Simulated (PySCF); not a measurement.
Exercise with solution: chemical shift, span and skew from a shielding tensor

C2H3ClO2Si, SMILES O1C=CO[SiH]1Cl. Atoms are numbered in the order given.

```xyz
9

Cl     2.0250    -0.4504     0.0000
Si     0.2908     0.6566     0.0000
O     -0.7485     0.2051     1.2483
C     -1.8360    -0.4311     0.6708
C     -1.8360    -0.4311    -0.6708
O     -0.7485     0.2051    -1.2483
H      0.6490     2.0822     0.0000
H     -2.5690    -0.8636     1.3494
H     -2.5690    -0.8636    -1.3494
```

Geometry optimised at B3LYP-D3(BJ)/def2-SVP. This is a generated structure with no PubChem entry under its InChIKey; it may be hypothetical.

GIAO shieldings from PBE/pcSseg-1 in PySCF, non-relativistic, no solvent. The symmetric part of the tensor of C4 has the principal values -44.3, 69.7, 100.0 ppm. The same nucleus in TMS has σ = 182.0 ppm at this level (PySCF, at its B3LYP-D3(BJ)/def2-TZVP geometry). Without spin–orbit terms, shifts of atoms bonded to Cl or Br come out too high.

### Question
Work out the isotropic shielding, the ¹³C shift against TMS, the span and the skew.

### Answer

σ(iso) = (σ11 + σ22 + σ33)/3 = 41.8 ppm. δ = σ(ref) − σ(iso) = 182.0 − (41.8) = 140.2 ppm.
Span Ω = σ33 − σ11 = 144.3 ppm. Skew κ = 3(σ(iso) − σ22)/Ω = -0.58. Tumbling in solution averages the tensor to δ; in a static solid the shielding alone would spread this spin-1/2 line over Ω.
